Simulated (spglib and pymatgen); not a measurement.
Space group Aem2 (No. 39); a = 22.4288 Å, b = 5.7845 Å, c = 5.9032 Å, α = β = γ = 90.00°

| atom | site | symmetry | x | y | z |
|---|---|---|---|---|---|
| Sn | 4c | .m. | 0.4349 | 0.2500 | 0.0085 |
| S | 4c | .m. | 0.4518 | 0.2500 | 0.4575 |

Task: List all atoms of the conventional cell.

Result: 8 atoms, in fractional coordinates:

```csv
atom,x,y,z
Sn,0.4349,0.2500,0.0085
Sn,0.4349,0.7500,0.5085
Sn,0.5651,0.2500,0.5085
Sn,0.5651,0.7500,0.0085
S,0.4518,0.2500,0.4575
S,0.4518,0.7500,0.9575
S,0.5482,0.2500,0.9575
S,0.5482,0.7500,0.4575
```

The structure is the DFT-relaxed one (GGA, GGA+U or r2SCAN) of Materials Project entry mp-554134. (spglib and pymatgen; tolerance 0.01 Å.)
